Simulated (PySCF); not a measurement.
Gas-phase reaction: Si(OH)₄ = SiH₄ + 2 O₂

Computed with PySCF and rigid-rotor harmonic-oscillator thermochemistry at 1 bar. † marks an energy on the PBE0/def2-TZVP geometry and frequencies. MP2 and CCSD(T) freeze the core. Open shells (unrestricted): O₂ (multiplicity 3); the rest are closed-shell singlets. MP2 isn't extrapolated to the basis-set limit; its ΔH°(298 K) is 1234.7 kJ in def2-SVP and 1399.8 kJ in def2-TZVPP. CCSD(T) isn't extrapolated to the basis-set limit; its ΔH°(298 K) is 1177.0 kJ in def2-SVP and 1332.8 kJ in def2-TZVPP. The harmonic model lacks anharmonicity and excited electronic states, which grow with temperature; levels with a mode under 35 cm⁻¹ are left out. Internal rotation in Si(OH)₄ is treated as a harmonic vibration of one conformer, which makes the entropy rough.

```
level               ΔE electronic, kJ  ΔH°(298 K), kJ  ΔS°(298 K), J/K  ΔG°(2500 K), kJ
------------------  -----------------  --------------  ---------------  ---------------
CCSD(T)/def2-SVP†                1221            1177              285              521
MP2/def2-TZVPP†                  1444            1400              285              744
PBE/def2-TZVP†                   1252            1208              285              552
PBE0/def2-QZVP†                  1329            1285              285              629
LDA/def2-TZVP†                   1417            1373              285              718
ωB97X-V/def2-TZVP†               1311            1267              285              612
```
ΔH° is lowest at CCSD(T)/def2-SVP† and highest at MP2/def2-TZVPP†. No reference value is set beside these.
